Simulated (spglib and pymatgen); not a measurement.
```cif
data_Ca4F12K4
_chemical_formula_sum 'K4 Ca4 F12'
_space_group_name_H-M_alt 'Pnma'
_space_group_IT_number 62
_space_group_name_Hall '-P 2ac 2n'
_cell_length_a 6.22063
_cell_length_b 8.71580
_cell_length_c 6.12777
_cell_angle_alpha 90.000
_cell_angle_beta 90.000
_cell_angle_gamma 90.000
loop_
_atom_site_label
_atom_site_type_symbol
_atom_site_symmetry_multiplicity
_atom_site_Wyckoff_symbol
_atom_site_fract_x
_atom_site_fract_y
_atom_site_fract_z
_atom_site_occupancy
K1 K 4 c 0.03969 0.25000 0.49119 1
Ca1 Ca 4 a 0.00000 0.00000 0.00000 1
F1 F 8 d 0.29195 0.04300 0.20675 1
F2 F 4 c 0.02854 0.75000 0.08166 1
```

Task: Which lines does a powder of this crystal give with Cu Kα radiation (λ = 1.54184 Å)?

Result: Simulated powder pattern, Cu Kα, λ = 1.54184 Å (kinematic, ideal powder, no thermal factors, no anomalous dispersion; the 30 strongest lines at most, above 1 %, up to 2θ = 90°):

```json
[
 {"2θ (°)": "20.34", "I/Imax (%)": "9.7", "hkl": "(101)"},
 {"2θ (°)": "20.38", "I/Imax (%)": "4.1", "hkl": "(020)"},
 {"2θ (°)": "22.78", "I/Imax (%)": "5.3", "hkl": "(111)"},
 {"2θ (°)": "28.70", "I/Imax (%)": "26", "hkl": "(200)"},
 {"2θ (°)": "28.95", "I/Imax (%)": "100", "hkl": "(121)"},
 {"2θ (°)": "29.15", "I/Imax (%)": "22", "hkl": "(002)"},
 {"2θ (°)": "32.58", "I/Imax (%)": "4.5", "hkl": "(102)"},
 {"2θ (°)": "33.92", "I/Imax (%)": "4.3", "hkl": "(211)"},
 {"2θ (°)": "34.16", "I/Imax (%)": "10", "hkl": "(031)"},
 {"2θ (°)": "34.21", "I/Imax (%)": "8.3", "hkl": "(112)"},
 {"2θ (°)": "35.46", "I/Imax (%)": "13", "hkl": "(220)"},
 {"2θ (°)": "35.83", "I/Imax (%)": "10.0", "hkl": "(022)"},
 {"2θ (°)": "37.17", "I/Imax (%)": "5.3", "hkl": "(131)"},
 {"2θ (°)": "38.47", "I/Imax (%)": "5.0", "hkl": "(221)"},
 {"2θ (°)": "41.37", "I/Imax (%)": "61", "hkl": "(202)"},
 {"2θ (°)": "41.44", "I/Imax (%)": "33", "hkl": "(040)"},
 {"2θ (°)": "47.45", "I/Imax (%)": "8.3", "hkl": "(311)"},
 {"2θ (°)": "51.00", "I/Imax (%)": "19", "hkl": "(321)"},
 {"2θ (°)": "51.19", "I/Imax (%)": "15", "hkl": "(240)"},
 {"2θ (°)": "51.46", "I/Imax (%)": "13", "hkl": "(042)"},
 {"2θ (°)": "51.55", "I/Imax (%)": "33", "hkl": "(123)"},
 {"2θ (°)": "59.43", "I/Imax (%)": "6.3", "hkl": "(400)"},
 {"2θ (°)": "59.99", "I/Imax (%)": "26", "hkl": "(242)"},
 {"2θ (°)": "60.43", "I/Imax (%)": "5.2", "hkl": "(004)"},
 {"2θ (°)": "67.91", "I/Imax (%)": "5.4", "hkl": "(323)"},
 {"2θ (°)": "68.02", "I/Imax (%)": "7.7", "hkl": "(161)"},
 {"2θ (°)": "75.04", "I/Imax (%)": "4.6", "hkl": "(440)"},
 {"2θ (°)": "75.93", "I/Imax (%)": "4.0", "hkl": "(044)"},
 {"2θ (°)": "83.04", "I/Imax (%)": "6.2", "hkl": "(163)"},
 {"2θ (°)": "83.38", "I/Imax (%)": "7.1", "hkl": "(125)"}
]
```

Coordinates from mp-5926 of the Materials Project (computed, not measured). Analysis: spglib and pymatgen, 0.01 Å.
